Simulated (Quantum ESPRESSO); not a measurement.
## Quick settings and what they miss: Pt3Pb (P1, 4 atoms in the cell)

Self-consistent single point.

```
Pt3Pb
1.0
    4.09973     0.00000     0.00000
    0.00000     4.09973     0.00000
    0.00000     0.00000     4.09973
Pt Pb
3 1
Direct
  0.51599   0.99949   0.49784
  0.99263   0.50010   0.51424
  0.51465   0.49051   0.98648
  0.97673   0.00990   0.00144
```

Method of the run: LDA (PZ), GBRV 1.5 ultrasoft (LDA) pseudopotentials (plane waves; Quantum ESPRESSO 7.5).

Base settings: ecutwfc = 40 Ry; ecutrho = 320 Ry; occupations = smearing; smearing = fd; degauss = 0.0099958 Ry; potentials = {Pt: pt_lda_v1.4.uspp.F.UPF, Pb: pb_lda_v1.uspp.F.UPF}; K_POINTS = automatic 6 6 6 0 0 0; conv_thr = 1e-10 Ry.

Tight run (finer mesh or higher cutoff; not a proven limit): ecutwfc: 40 Ry → 56 Ry; ecutrho: 320 Ry → 448 Ry; conv_thr: 1e-10 Ry → 7.3e-11 Ry; K_POINTS: automatic 6 6 6 0 0 0 → automatic 9 9 9 0 0 0. It gave Fermi level (on the code's own zero) 19.68 eV; pressure -6.97 GPa; largest force (vector length) 1.196 eV/Å.

Quick runs, as changes from the base:
- A: ecutwfc: 40 Ry → 20 Ry; ecutrho: 320 Ry → 160 Ry; degauss: 0.0099958 Ry → 0.036749 Ry; K_POINTS: automatic 6 6 6 0 0 0 → automatic 4 4 4 1 1 1
- B: ecutwfc: 40 Ry → 24 Ry; ecutrho: 320 Ry → 192 Ry; smearing: fd → cold; degauss: 0.0099958 Ry → 0.019992 Ry; K_POINTS: automatic 6 6 6 0 0 0 → automatic 1 1 1 1 1 1
- C: ecutwfc: 40 Ry → 32 Ry; ecutrho: 320 Ry → 256 Ry; smearing: fd → gauss; degauss: 0.0099958 Ry → 0.036749 Ry; K_POINTS: automatic 6 6 6 0 0 0 → automatic 2 2 2 0 0 0
- D: ecutwfc: 40 Ry → 20 Ry; ecutrho: 320 Ry → 160 Ry; conv_thr: 1e-10 Ry → 7.3e-06 Ry; K_POINTS: automatic 6 6 6 0 0 0 → automatic 2 2 2 0 0 0
- E: ecutwfc: 40 Ry → 20 Ry; ecutrho: 320 Ry → 160 Ry; conv_thr: 1e-10 Ry → 7.3e-05 Ry; K_POINTS: automatic 6 6 6 0 0 0 → automatic 8 8 8 1 1 1

Energies are extrapolated to zero smearing width, which holds to low order in the width alone (under cold and Methfessel-Paxton smearing the free energy itself is taken).

Dashes: pressure of D, E, not trusted under this conv_thr with d or f elements.

The count of work is k-points × plane waves × bands × iterations; it is no time. 

The starting cell comes from a database of computed structures (which also holds hypothetical and non-ambient phases and stackings), without a prior relaxation at this level. Its atoms were displaced at random from the sites of space group no. 221. Spin polarisation is off. In the base run, with a pressure of about -7 GPa the cell is away from its equilibrium volume at this level. In the base run, forces exceed 1 eV/Å.

```tsv
run	energy less tight (meV/atom)	pressure less tight (GPa)	largest miss in a force vector (eV/Å)	count of work / tight
A	4547.2	-215.50	0.244	0.020
B	3807.3	-56.29	2.065	0.0014
C	55.9	-4.87	0.327	0.010
D	4707.1	–	0.476	0.0029
E	4501.2	–	0.325	0.089
```

Among the runs at the tight run's level, the energy misses run from 55.9 to 4707.1 meV/atom.
